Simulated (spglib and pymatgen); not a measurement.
## Rb2NaBiCl6 structure problem

Space group Fm-3m (No. 225); a = 10.952 Å, b = 10.952 Å, c = 10.952 Å, α = 90.00°, β = 90.00°, γ = 90.00°

```json
[
 {"atom": "Rb", "site": "8c", "symmetry": "-43m", "x": "0.2500", "y": "0.2500", "z": "0.2500"},
 {"atom": "Na", "site": "4b", "symmetry": "m-3m", "x": "0.5000", "y": "0.5000", "z": "0.5000"},
 {"atom": "Bi", "site": "4a", "symmetry": "m-3m", "x": "0.0000", "y": "0.0000", "z": "0.0000"},
 {"atom": "Cl", "site": "24e", "symmetry": "4m.m", "x": "0.0000", "y": "0.0000", "z": "0.2478"}
]
```

Problem. List the spots of the zero-order Laue zone for the beam along [110].

Solution. one of each Friedel pair, out to 0.45 1/Å (kinematic intensities, thin crystal, no double diffraction; above 0.5 % of the strongest):

```csv
hkl,g (1/Å),d (Å),I (%)
1 -1 1,0.158,6.323,4.8
1 -1 -1,0.158,6.323,4.8
002,0.183,5.476,3.6
2 -2 0,0.258,3.872,19
1 -1 3,0.303,3.302,3.2
1 -1 -3,0.303,3.302,3.2
2 -2 2,0.316,3.162,29
2 -2 -2,0.316,3.162,29
004,0.365,2.738,100
3 -3 1,0.398,2.513,2.1
3 -3 -1,0.398,2.513,2.1
2 -2 4,0.447,2.236,8.5
2 -2 -4,0.447,2.236,8.5
```

Coordinates from mp-989520 of the Materials Project (computed, not measured). (spglib and pymatgen; tolerance 0.01 Å.)
